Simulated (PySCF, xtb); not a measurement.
Si(F)2(Br)(Me) (CH₃BrF₂Si), SMILES C[Si](F)(F)Br.

GFN2-xTB run with xtb at its own geometry gives an orbital gap of 6.95 eV and a dipole moment of 4.72 D.

Geometry optimised at PBE0-D3(BJ)/def2-SVP.

Question: What does CAM-B3LYP/def2-TZVP (PySCF) give? (Estimate from the structure and the level; the computed values follow.)

Answer: gap 11.73 eV (levels -10.33 and 1.40 eV), dipole 2.38 D.
